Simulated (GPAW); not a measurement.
GPAW 25.7.0, DFT, PBE, plane waves, PAW datasets of gpaw-data 1.0.1: NbSi2, atoms displaced (from the phase in space group 180, mp-2478) (Si6Nb3), 9 atoms. Basis and mesh were picked for this test and aren't claimed converged.

```json
{
 "cell": "4.81, 4.81, 6.59 Å; 90, 90, 120°",
 "distance_to_the_nearest_atom": "2.50 to 2.60 Å",
 "task": "scf",
 "mode.name": "pw",
 "mode.ecut": "350 eV",
 "xc": "PBE",
 "k mesh": "4×4×2",
 "kpts.gamma": "true",
 "occupations.name": "fermi-dirac",
 "occupations.width": "0.02 eV",
 "convergence.density (electrons an electron)": "1e-05",
 "maxiter": "150",
 "parallel.kpt": "2",
 "parallel.band": "1",
 "parallel.domain": "1",
 "parallel.sl_auto": "false",
 "parallel.augment_grids": "true",
 "eigensolver.name": "dav (default)",
 "eigensolver.niter": "2 (default)",
 "mixer.backend": "pulay (default)",
 "mixer.method": "separate (default)",
 "mixer.beta": "0.05 (default)",
 "mixer.nmaxold": "5 (default)",
 "mixer.weight": "50 (default)",
 "convergence.eigenstates (eV² an electron)": "4e-08 (default)",
 "convergence.energy (eV an electron)": "0.0005 (default)",
 "k-points after symmetry (base settings)": "20",
 "bands (base settings)": "42",
 "electrons (base settings)": "63",
 "plane waves (base settings)": "1988",
 "coarse grid (base settings)": "21*21*30",
 "symmetry operations (base settings)": "1"
}
```

One run each. The counts of a restarted run leave out the earlier run.

All on 2 ranks. The settings tried:
- basis = sz(dzp), start = atoms (default)
- basis = not set, start = all
- basis = not set, start = density
- basis = dzp, start = atoms (default)
- basis = not set, start = atoms (default)

Problem. Which settings need the fewest SCF iterations, which the most, and do any fail to converge?

Solution. Fewest SCF iterations: basis = not set, start = all (21). Most among those that reach the base run's result: basis = sz(dzp), start = atoms (default) (37); basis = dzp, start = atoms (default) (36). All converged.

```tsv
setting	SCF iterations	end
basis = not set, start = all	21	converged
basis = not set, start = atoms (default)	28	converged
basis = not set, start = density	28	converged
basis = dzp, start = atoms (default)	36	converged
basis = sz(dzp), start = atoms (default)	37	converged
```
